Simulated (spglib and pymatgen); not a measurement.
Space group Pna2₁ (No. 33); a = 5.794 Å, b = 7.263 Å, c = 5.436 Å, α = β = γ = 90.00°

```json
[
 {"atom": "Na", "site": "4a", "symmetry": "1", "x": "0.0732", "y": "0.3780", "z": "0.5203"},
 {"atom": "Fe", "site": "4a", "symmetry": "1", "x": "0.4331", "y": "0.3734", "z": "0.0072"},
 {"atom": "O", "site": "4a", "symmetry": "1", "x": "0.1130", "y": "0.3394", "z": "0.0887"},
 {"atom": "O", "site": "4a", "symmetry": "1", "x": "0.0472", "y": "0.9082", "z": "0.1583"}
]
```

Q: Which lines does a powder of this crystal give with neutron radiation (λ = 1.5401 Å)?

A: Simulated powder pattern, neutron, λ = 1.5401 Å (kinematic, ideal powder, no thermal factors, coherent scattering alone; the 30 strongest lines at most, above 1 %, up to 2θ = 90°):

```
2θ (°)  d (Å)  I/Imax (%)          hkl
------  -----  ----------  -----------
19.58   4.529          46        (110)
20.38   4.352          52        (011)
28.99   3.077          65        (120)
30.83   2.897          53        (200)
32.92   2.718          76        (002)
33.43   2.678          58        (121)
35.06   2.556          15        (201)
43.77   2.066          15        (131)
44.42   2.037          36        (122)
45.72   1.982          22        (202)
50.19   1.816          47        (040)
51.96   1.758          21  (013)+(231)
53.70   1.705          88        (320)
59.10   1.561         100        (123)
60.07   1.538          32  (240)+(312)
60.17   1.536          33        (203)
61.33   1.510          43  (042)+(330)
63.93   1.455          20        (331)
64.13   1.451          14        (033)
64.44   1.444          75        (322)
66.26   1.409          15        (150)
66.56   1.403          17        (051)
70.22   1.339          20        (242)
72.65   1.300          15        (313)
72.84   1.297          14        (233)
82.09   1.173          34        (243)
83.39   1.158          22        (161)
85.79   1.131          35        (403)
88.01   1.108          22        (441)
88.47   1.104          20        (520)
```

Structure: Materials Project mp-21060, relaxed with DFT. (spglib and pymatgen; tolerance 0.01 Å.)
